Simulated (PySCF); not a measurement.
Gas-phase reaction: 4 SiH₂Cl = c-Si₃H₆ + 2 HCl + SiCl₂

Energies from PySCF, thermal terms from the rigid-rotor harmonic-oscillator model, ideal gas at 1 bar. † marks an energy on the PBE0/def2-TZVP geometry and frequencies. MP2 and CCSD(T) freeze the core. Open shells (unrestricted): SiH₂Cl (multiplicity 2); the rest are closed-shell singlets. B3LYP is the form with VWN-RPA correlation. SiH₂Cl, c-Si₃H₆: computed as isolated molecules; such fragments, hydroxides, amides, oligomers or adducts are transient or little studied in the gas. MP2 isn't extrapolated to the basis-set limit. CCSD(T) isn't extrapolated to the basis-set limit.

| level | ΔH°(298 K), kJ |
|---|---|
| B3LYP/def2-TZVP† | -160 |
| BLYP/def2-TZVP† | -167 |
| CCSD(T)/def2-SVP† | -194 |
| CCSD(T)/def2-TZVPP† | (withheld) |
| HF/def2-TZVP† | 22 |
| MP2/def2-SVP† | -170 |
| MP2/def2-TZVPP† | -176 |
| PBE/def2-TZVP† | -194 |
| PBE0/def2-SVP† | (withheld) |
| ωB97M-V/def2-TZVP† | (withheld) |
| ωB97X-V/def2-TZVP† | (withheld) |

Question: Fill in the missing entries.

Answer: 
- CCSD(T)/def2-TZVPP†, ΔH°(298 K), kJ: -199
- PBE0/def2-SVP†, ΔH°(298 K), kJ: -188
- ωB97M-V/def2-TZVP†, ΔH°(298 K), kJ: -207
- ωB97X-V/def2-TZVP†, ΔH°(298 K), kJ: -191
